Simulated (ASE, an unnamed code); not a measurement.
# Relaxing random fluorite-type alloy of CaF2 and CdF2 (96 atoms), part 2 of 2

Wanted: the relaxed structure of random fluorite-type alloy of CaF2 and CdF2 (96 atoms) and its electronic structure.

unnamed code; Kohn-Sham DFT, RPBE, PAW (set soft_2), plane waves.

The cell: 16 Ca, 64 F and 16 Cd. The host structure and its lattice constant were typed by rule, without a check against the phase diagram. Sampling is at Γ alone, for a cell whose shortest periodic width is 11 Å.

So far. Step 3 (Relaxation): The relaxation changed the energy by -85.6 meV/atom, and atoms moved by 0.15 Å r.m.s., 0.30 Å at most.

## Step 4: Local order after relaxation

Bonds before and after, by the cutoffs listed below:

```
pair  bonds before  bonds after  mean before (Å)  mean after (Å)  spread before (Å)  spread after (Å)
F-Ca           127          128            2.354           2.349              0.137             0.004
F-Cd           128          128            2.355           2.351              0.116             0.006
```

Density 4.75 g/cm³, 13.32 Å³ an atom.

g(r), total and by pair (bins of 0.2 Å):

```
r (Å)  total   F-F   F-Ca   F-Cd  Ca-Ca  Ca-Cd  Cd-Cd
 2.30   5.15  0.00  11.55  11.50   0.00   0.00   0.00
 2.50   0.00  0.00   0.00   0.00   0.00   0.00   0.00
 2.70   2.85  6.40   0.00   0.00   0.00   0.00   0.00
 2.90   0.00  0.00   0.00   0.00   0.00   0.00   0.00
 3.10   0.00  0.00   0.00   0.00   0.00   0.00   0.00
 3.30   0.00  0.00   0.00   0.00   0.00   0.00   0.00
 3.50   0.00  0.00   0.00   0.00   0.00   0.00   0.00
 3.70   0.00  0.00   0.00   0.00   0.00   0.00   0.00
 3.90   4.34  6.50   0.00   0.00  12.20  13.85  12.20
 4.10   0.00  0.00   0.00   0.00   0.00   0.00   0.00
 4.30   0.00  0.00   0.00   0.00   0.00   0.00   0.00
 4.50   4.19  0.00   9.45   9.41   0.00   0.00   0.00
 4.70   1.28  2.88   0.00   0.00   0.00   0.00   0.00
 4.90   0.00  0.00   0.00   0.00   0.00   0.00   0.00
 5.10   0.00  0.00   0.00   0.00   0.00   0.00   0.00
 5.30   0.00  0.00   0.00   0.00   0.00   0.00   0.00
 5.50   1.08  1.62   0.00   0.00   2.70   3.78   2.70
 5.70   0.00  0.00   0.00   0.00   0.00   0.00   0.00
 5.90   2.41  0.00   5.44   5.44   0.00   0.00   0.00
 6.10   2.30  5.15   0.00   0.00   0.00   0.00   0.00
 6.30   0.00  0.00   0.00   0.00   0.00   0.00   0.00
 6.50   0.00  0.00   0.00   0.00   0.00   0.00   0.00
 6.70   2.88  4.33   0.00   0.00   9.00   8.30   9.00
 6.90   0.00  0.00   0.00   0.00   0.00   0.00   0.00
 7.10   2.27  0.00   5.10   5.10   0.00   0.00   0.00
 7.30   0.00  0.00   0.00   0.00   0.00   0.00   0.00
 7.50   0.00  0.00   0.00   0.00   0.00   0.00   0.00
 7.70   1.08  1.62   0.00   0.00   2.97   3.51   2.97
```

Bonds by pair of elements; cutoffs follow the first minimum of g(r), held within bounds set by covalent radii, and pairs that aren't listed don't count as bonded:

```
pair A-B  cutoff (Å)  bonds  mean length (Å)  spread (Å)  shortest (Å)  B about A  A about B
    F-Ca        2.77    128             2.35       0.004          2.33          2          8
    F-Cd        2.77    128             2.35       0.006          2.33          2          8
```

How many atoms have how many bonded neighbours:

```
element  mean   4   8
     Ca     8   0  16
     Cd     8   0  16
      F     4  64   0
```

Bond angles, per cent of each kind in bins of 5°:

```
angle (°)  F-Cd-F  F-Ca-F  Ca-F-Cd  Ca-F-Ca  Cd-F-Cd
    70–75    42.9    42.9      0.0      0.0      0.0
    75–80     0.0     0.0      0.0      0.0      0.0
    80–85     0.0     0.0      0.0      0.0      0.0
    85–90     0.0     0.0      0.0      0.0      0.0
    90–95     0.0     0.0      0.0      0.0      0.0
   95–100     0.0     0.0      0.0      0.0      0.0
  100–105     0.0     0.0      0.0      0.0      0.0
  105–110    42.2    42.9     99.0     98.9    100.0
  110–115     0.7     0.0      1.0      1.1      0.0
  115–120     0.0     0.0      0.0      0.0      0.0
  120–125     0.0     0.0      0.0      0.0      0.0
  125–130     0.0     0.0      0.0      0.0      0.0
  130–135     0.0     0.0      0.0      0.0      0.0
  135–140     0.0     0.0      0.0      0.0      0.0
  140–145     0.0     0.0      0.0      0.0      0.0
  145–150     0.0     0.0      0.0      0.0      0.0
  150–155     0.0     0.0      0.0      0.0      0.0
  155–160     0.0     0.0      0.0      0.0      0.0
  160–165     0.0     0.0      0.0      0.0      0.0
  165–170     0.0     0.0      0.0      0.0      0.0
  170–175     0.0     0.0      0.0      0.0      0.0
  175–180    14.3    14.3      0.0      0.0      0.0
```

Bond angles (no mean is given where the spread exceeds 20°):

```
  angle  count  mean (°)  spread (°)
 F-Cd-F    448         -           -
 F-Ca-F    448         -           -
Ca-F-Cd    204       110         0.2
Ca-F-Ca     90       110         0.2
Cd-F-Cd     90       109         0.2
```

With the cutoffs above, all Ca atoms have 8, all Cd atoms have 8 and all F atoms have 4 bonded neighbours.

## Step 5: Single point at the relaxed geometry

One more single point at the end of the walk gives the fuller output and checks the residual forces.

The input, input.yaml:

```yaml
crystal:
  lattice:
    - [10.853, 0.0, 0.0]
    - [0.0, 10.853, 0.0]
    - [0.0, 0.0, 10.853]
  atoms:
    - { symbol: Ca, position: [0.99991, 0.99811, 0.99946] }
    - { symbol: F, position: [0.12417, 0.12437, 0.12461] }
    - { symbol: F, position: [0.37488, 0.37427, 0.37474] }
    - { symbol: Ca, position: [0.99936, 0.24909, 0.24939] }
    [... 86 atom lines left out ...]
    - { symbol: Ca, position: [0.7496, 0.49873, 0.74981] }
    - { symbol: F, position: [0.87423, 0.62301, 0.87499] }
    - { symbol: F, position: [0.62494, 0.87351, 0.62517] }
    - { symbol: Ca, position: [0.74983, 0.7486, 0.49992] }
    - { symbol: F, position: [0.87493, 0.87352, 0.6245] }
    - { symbol: F, position: [0.62461, 0.6234, 0.87497] }
kpoints:
  mp_grid: { grid: [1, 1, 1] }
hamiltonian:
  xc: rpbe
scf:
  occupations: { method: fixed }
output:
  forces: true
  stress: true
  populations: true
  dos:
    method: { smearing: { sigma: 0.08 } }
    de: 0.1
    projected: { site_lists: { Ca: [Ca], Cd: [Cd], F: [F] } }
  eigenvalues: true
  write_density: true
  write_potential: true
  volumetric_format: npy
```

Run with:

```console
$ dft run input.yaml --threads 4 --pin off --max-ram 8192MiB --backend cpu --events-out ev --progress --plain --runs-dir out
```

Numbers of over 12 decimals in the logs are rounded to 6 here.

Log:

```text
[...]
Crystal: 96 atoms, lattice volume = 1278.349 Å³
Basis set: ecut = 420 eV, 24885 PW (Γ), exchange–correlation on 150×150×150 points (8 copies of the dense FFT grid, shifted against one another)
Bands: 560, of which v1, the nominal top of the filled ones, is band 464 counted from 1 (463 counted from 0)
Symmetry: 1 space group operations
[...]
k-points: 1
[...]
SCF iter   1: F=—  HF=-213320.631194 eV  |F-HF|=—  |Δ(HF+E_count)|=         —  Δρ=6.69e-3  dr2=4.85e-1  ethr=1.77e-3  ⟨swp⟩=5.0  Hψ=1745  notcnv=0  defer=94
[...]
SCF iter  10: F=-213320.519775 eV  HF=-213320.519775 eV  |F-HF|=1.43e-9  |Δ(HF+E_count)|=   9.66e-9  Δρ=2.24e-6  dr2=3.64e-8  ethr=1.08e-11  ⟨swp⟩=20.0  Hψ=4932  notcnv=0
SCF 1 converged in 10 iterations: F = -213320.519775 eV  dr2 = 3.64e-8
[...]
SCF converged after 10 iterations
Free energy (F): -213320.519775 eV
[...]
Internal energy: -213320.519775 eV  (E = F + TS)
E sigma→0 (E₀):  -213320.519775 eV
Fermi energy:    5.083550 eV
[...]
--- Forces (eV/Å), atoms counted from 1 ---
  atom   1  Ca     0.01242965     0.01506662     0.02533258
  atom   2  F      0.00702881    -0.01286915    -0.00480894
  atom   3  F      0.01062808    -0.00332342    -0.00003345
  atom   4  Ca     0.00198364    -0.02050535     0.01279293
  atom   5  F     -0.00551353    -0.01190021    -0.00297329
  atom   6  F      0.00552407    -0.00210583    -0.00497045
  atom   7  Ca    -0.00188090    -0.00763938     0.01869089
  atom   8  F      0.00598262    -0.00530090    -0.00227539
  atom   9  F     -0.00148661    -0.00489016    -0.01234601
  atom  10  Ca    -0.01280490    -0.01946123     0.02055861
  atom  11  F      0.00129558     0.01894235    -0.01036540
  atom  12  F      0.00055310     0.00688505    -0.00266757
  atom  13  Ca     0.00370784     0.00848936     0.00563109
  atom  14  F     -0.01669483    -0.01643950     0.00163780
[...]
atom  95  F     -0.00689079    -0.00413401    -0.00073345
  atom  96  F      0.00283619     0.00571472    -0.00219495
  max |Σ_I F_I| component: 1.67e-5 eV/Å
--- Stress (GPa, compression-positive) ---
        8.163518      -0.001406       0.004613
       -0.001406       8.166884      -0.006034
        0.004613      -0.006034       8.163521
  P = ⅓ Tr σ = 8.1646 GPa (81.646 kbar)
--- Band table (eV) ---
[...]
--- Löwdin populations: 96 sites ---
  site symbol       q [e]
     0     Ca      8.2586
     1      F      7.7775
     2      F      7.7447
[...]
95      F      7.7292
  spilling = 0.005595 (of n_electrons = 928.000000)
```

It took 34 s on 4 threads of Arm Neoverse V2, shared host; peak memory 2 GiB; 2.2 min of CPU time.

The run gave:

| Quantity | Value |
| --- | --- |
| free energy | -213320.5198 eV |
| free energy per atom | -2222.0887 eV/atom |
| SCF cycles | 10 |
| pressure | 8.165 GPa |
| r.m.s. force component | 0.01173 eV/Å |
| longest force | 0.04688 eV/Å |
| Fermi energy | 5.084 eV |
| gap (highest filled to lowest empty level) | 4.519 eV |
| spilling of the projection | 0.005595 |

Löwdin charges by element (they lack the spilled electrons, 0.054 e an atom on average):

```
element  coordination  atoms  mean charge (e)  spread   least    most
     Ca           all     16             1.74  0.0015    1.74    1.75
     Cd           all     16             1.56  4.0e-4    1.56    1.56
      F           all     64           -0.745  0.0143  -0.777  -0.714
```

Charge against the make-up of the first shell:

```
Ca neighbours of F  atoms  mean charge (e)
                 0      3           -0.715
                 1     14           -0.729
                 2     30           -0.745
                 3     14           -0.761
                 4      3           -0.777
```

States in the cell by windows of 1 eV, zero at the Fermi level; the larger projections on atomic orbitals stand beside the total:

```
from (eV)  to (eV)  total    F p   Cd d  Ca p
      -18      -17   69.8    0.8    0.0  66.2
      -17      -16   26.2    0.2    0.0  23.3
      -16       -6    0.0    0.0    0.0   0.0
       -6       -5   29.4    5.7   23.6   0.0
       -5       -4  130.6   13.1  116.6   0.1
       -4       -3   14.6   10.8    1.4   0.0
       -3       -2   79.3   70.6    3.5   0.2
       -2       -1  158.2  147.6    5.5   0.7
       -1        0  130.0  120.2    8.6   0.1
        0        1    1.9    1.7    0.2   0.0
        1        4    0.0    0.0    0.0   0.0
        4        5    2.0    0.1    0.0   0.0
```

The curve was stored every 0.100 eV, coarse against its broadening of 0.08 eV, so these counts are rough.

With fixed occupations the program's Fermi level is the highest filled level; weight inside the gap is the broadening of levels at its edges.

Between -26 and -18 eV lie 128 more states.

The stored curve holds about 768 of the 928 electrons; the rest, give or take the few that broadening carries across the Fermi level, lie in deeper levels below its range.

The levels nearest the highest filled one (over half full), pooled over k-points and spins:

```
level less the highest filled one (eV)  occupation
                               -0.0591           2
                               -0.0506           2
                               -0.0426           2
                                -0.014           2
                               -0.0066           2
                                     0           2
                                  4.52           0
                                  5.77           0
                                  6.02           0
                                  6.10           0
                                  6.28           0
                                  6.48           0
```

Electrostatic potential energy in the ac plane at fractional y = 0.248, with atoms of Ca and Cd within 0.2 Å of it. With pseudopotentials it is smooth inside the atoms' cores, unlike the true potential.

Values in eV, 13 rows by 16 columns, each cell a mean:
```
 12  11   5 -21 -27   0  10  12  12  11   5 -13 -15   0  11  12
  7  10  11   8   7  10  11   8   7  10  11   8   7  10  11   8
-15   0  11  12  11  11   5 -20 -26   1  10  12  12  11   5 -12
-19  -3  10  12  12  11   3 -30 -36  -3  10  12  12  11   3 -16
  2   9  11  10  10  11  10   4   3   9  11  10   9  11  10   4
 11  12   7  -7  -9   4  11  11  11  11   7 -10 -15   4  11  12
 12  11   2 -18 -20  -4  10  12  12  11   2 -34 -40  -6  10  12
 11  11   9  -1  -3   7  11  11  11  11   9  -3  -6   6  11  11
 -4   7  11  11  11  11   9  -1  -4   7  11  11  11  11   9  -1
-40  -6  10  12  12  11   2 -34 -41  -5  10  12  12  11   2 -34
-16   3  11  11  11  11   7 -12 -16   4  11  12  12  11   7 -11
  9  11  10   5   3   9  11  10   9  11  10   4   3   9  11  10
 12  11   3 -28 -35  -3  10  12  12  11   3 -16 -19  -2  10  12
```
Columns run along a (10.9 Å; values clipped at the 3rd and 97th percentile), rows up along c (10.9 Å). Atoms in or near the plane, at fractional coordinates: Ca at (0.00, 0.25), Ca at (0.25, 0.00), Cd at (0.00, 0.75), Cd at (0.25, 0.50), Ca at (0.50, 0.25), Cd at (0.75, 0.00), Ca at (0.50, 0.75), Ca at (0.75, 0.50).

Valence density in the ac plane at fractional y = 0.248, with atoms of Ca and Cd within 0.2 Å of it. It is the smooth field of the valence electrons, not physical close to the nuclei.

Ten steps, logarithmic in the rise over the least value, from '0' (0 e/Å³) to '9' (21 e/Å³), each cell a mean:
```
0000025665200000000025898520000
0000012442100000000012454210000
0000000000000000000000111000000
2210000000000012110000000000012
7631000000000245531000000000247
9851000000001367752000000000369
9741000000001366652000000000268
5421000000000134321000000000135
1100000000000000000000000000001
0000011221100000000000111000000
0000025775210000000012555310000
0000147997410000000014676410000
0000137997310000000014676410000
0000013553100000000001343200000
0000001111000000000000000000000
2100000000000012110000000000011
5420000000000245531000000000135
7641000000001367752000000000257
6631000000001366642000000000246
4310000000000134421000000000124
0000000000000000000000000000000
0000001221000000000001222100000
0000014554200000000013676410000
0000035775300000000025999620000
```
Columns run along a (10.9 Å), rows up along c (10.9 Å). Atoms in or near the plane, at fractional coordinates: Ca at (0.00, 0.25), Ca at (0.25, 0.00), Cd at (0.00, 0.75), Cd at (0.25, 0.50), Ca at (0.50, 0.25), Cd at (0.75, 0.00), Ca at (0.50, 0.75), Ca at (0.75, 0.50).

Mean Löwdin charges: Ca +1.74, Cd +1.56, F -0.75 e (they miss 0.56 % of the electrons, so they add up to more than the cell's charge). The charge on F changes by -0.016 e for each Ca neighbour that takes the place of another kind, on average.

Local excerpt of 13 atoms (numbers count through the whole input) about F2, whose charge lies farthest from its element's mean; x, y, z are measured from there.

```
atom      x      y      z  distance (Å)  bonds  Löwdin charge (e)
  F2   0.00   0.00   0.00          0.00      4              -0.78
 Ca4  -1.35   1.35   1.35          2.35      8               1.74
Ca10   1.36   1.35  -1.36          2.35      8               1.74
 Ca7   1.36  -1.36   1.35          2.35      8               1.75
 Ca1  -1.35  -1.37  -1.36          2.35      8               1.74
 F54  -2.71  -0.01   0.00          2.71      4              -0.74
  F9   0.00   2.71   0.00          2.71      4              -0.76
 F24   0.01  -0.02  -2.71          2.71      4              -0.76
 F12   0.00   0.00   2.71          2.71      4              -0.76
 F33   0.01  -2.71   0.00          2.71      4              -0.76
  F6   2.72  -0.01   0.00          2.72      4              -0.76
 F59  -2.71   2.70   0.00          3.82      4              -0.75
 F17   0.00   2.70  -2.71          3.83      4              -0.74
```

The column of bonds counts only the pairs F-Ca within 2.77 Å, F-Cd within 2.77 Å; other neighbours, such as metal atoms beside each other in a compound, aren't counted, and periodic images can show an atom twice.

## Step 6: Other settings

Changed here: hamiltonian.pseudopotentials.accuracy = "standard" and hamiltonian.pseudopotentials.kind = "nc".

This step: Kohn-Sham DFT, RPBE, norm-conserving pseudopotentials, plane waves (unnamed code).

The input, input.yaml:

```yaml
crystal:
  lattice:
    - [10.853, 0.0, 0.0]
    - [0.0, 10.853, 0.0]
    - [0.0, 0.0, 10.853]
  atoms:
    [... the 96 atom lines of step 2 ...]
kpoints:
  mp_grid: { grid: [1, 1, 1] }
hamiltonian:
  xc: rpbe
  pseudopotentials: { kind: nc, accuracy: standard }
scf:
  occupations: { method: fixed }
output:
  forces: true
  stress: true
  populations: true
  dos:
    method: { smearing: { sigma: 0.1 } }
    de: 0.1
    projected: { site_lists: { Ca: [Ca], Cd: [Cd], F: [F] } }
  eigenvalues: true
```

Log:

```text
[...]
Crystal: 96 atoms, lattice volume = 1278.349 Å³
Basis set: ecut = 1387.780699 eV, 150117 PW (Γ), exchange–correlation on 270×270×270 points (8 copies of the dense FFT grid, shifted against one another)
Bands: 560, of which v1, the nominal top of the filled ones, is band 464 counted from 1 (463 counted from 0)
Symmetry: 1 space group operations
[...]
k-points: 1
[...]
SCF iter   1: F=—  HF=-136488.550156 eV  |F-HF|=—  |Δ(HF+E_count)|=         —  Δρ=2.01e-1  dr2=4.44e2  ethr=3.10e-3  ⟨swp⟩=12.0  Hψ=2098  notcnv=0  defer=95
[...]
SCF iter  12: F=-136336.038394 eV  HF=-136336.038393 eV  |F-HF|=3.13e-7  |Δ(HF+E_count)|=   8.25e-7  Δρ=2.80e-6  dr2=7.55e-8  ethr=1.08e-11  ⟨swp⟩=72.0  Hψ=5979  notcnv=0
SCF 1 converged in 12 iterations: F = -136336.038394 eV  dr2 = 7.55e-8
SCF converged after 12 iterations
Free energy (F): -136336.038394 eV
[...]
Internal energy: -136336.038394 eV  (E = F + TS)
E sigma→0 (E₀):  -136336.038394 eV
Fermi energy:    5.737075 eV
[...]
--- Forces (eV/Å), atoms counted from 1 ---
  atom   1  Ca     0.05567488    -0.09578405     0.40242831
  atom   2  F     -0.06097559     0.62559514     0.23262587
  atom   3  F      0.55560356    -0.03191048     0.50975123
  atom   4  Ca     0.94776580     0.87623714     0.58954032
  atom   5  F     -1.16501025     0.02045583    -0.34463611
  atom   6  F      0.70608018    -0.08138337    -2.17493013
  atom   7  Ca    -0.83229684    -0.55070958     0.77098877
  atom   8  F     -1.69351849    -0.83020656     1.89013859
  atom   9  F     -0.22216281    -0.62661433    -0.17263350
  atom  10  Ca    -1.03936585    -0.05839636     2.15758106
  atom  11  F      0.43301584     0.42229972    -0.40982625
  atom  12  F      0.75231806     1.08024694    -0.71512975
  atom  13  Ca    -1.04800381    -1.59110143     0.47647296
  atom  14  F     -0.29537284     0.22302575     0.24552405
[...]
atom  95  F      0.47839147     0.01240400     0.69241734
  atom  96  F     -0.40714757     0.23598818    -0.04322490
  max |Σ_I F_I| component: 1.22e-4 eV/Å
--- Stress (GPa, compression-positive) ---
       10.745646       0.323753      -0.266133
        0.323753      10.724039      -0.762915
       -0.266133      -0.762915      10.506561
  P = ⅓ Tr σ = 10.6587 GPa (106.587 kbar)
--- Band table (eV) ---
[...]
--- Löwdin populations: 96 sites ---
  site symbol       q [e]
     0     Ca      8.2710
     1      F      7.7756
     2      F      7.7428
[...]
95      F      7.7273
  spilling = 0.005460 (of n_electrons = 928.000000)
```

Wall time 3.9 min (4 threads); peak memory 7.3 GiB.

The program notes that it cut back its work space to fit the memory limit.

Geometry and reference: those of the single point at the start.

Forces differ from those of the single point at the start by 8.6 meV/Å r.m.s., 1.0 % of their size; the pressure by -0.45 GPa and the gap by +0.039 eV. It took 8.4 times the reference's time (shared host, so rough).

## Step 7: Results

- energy change in the relaxation: -85.62 meV/atom
- r.m.s. displacement: 0.152 Å
- largest displacement: 0.296 Å
- free energy per atom: -2222.0887 eV/atom
- density: 4.749 g/cm³
- pressure: 8.165 GPa
- r.m.s. force component: 0.01173 eV/Å
- gap (highest filled to lowest empty level): 4.519 eV
- wall time of the 4 DFT runs: 5.9 min

**Reading.** Relaxation lowers the energy by 85.6 meV/atom and moves atoms by 0.15 Å r.m.s.; the r.m.s. force component goes from 0.84 to 0.012 eV/Å, the pressure goes from 11 to 8.2 GPa, and the gap from 3.70 to 4.52 eV. By the final cutoffs 0 of 255 bonded pairs parted and 1 joined. The r.m.s. move is of the size of the random displacements put into the start (0.156 Å r.m.s. in three dimensions). From the first step to the last the energy fell by 8.219 eV, and the largest move was 0.30 Å (F87). The F-Ca bonds go from 2.354 Å (spread 0.137) to 2.349 Å (spread 0.004), and their number from 127 to 128. With the cutoffs above, all Ca atoms have 8, all Cd atoms have 8 and all F atoms have 4 bonded neighbours. The highest filled and lowest empty levels differ by 4.52 eV at Γ alone; the mesh holds the band edges only if they fold onto it, so the gap at this level can be narrower or closed, while semilocal functionals tend to narrow gaps against experiment.

**Limits.** The pressure of 8.2 GPa means that a free cell would grow at this level.

[Logs are printed without paths, hosts, clocks, repeated set-up lines and the standing remarks that a program may print on its own settings, such as how far it seeks lower states.]

[Hosts, paths, dates, database ids (printed as entryN), source tags and the programs' standing remarks are cut or masked in the printed files.]
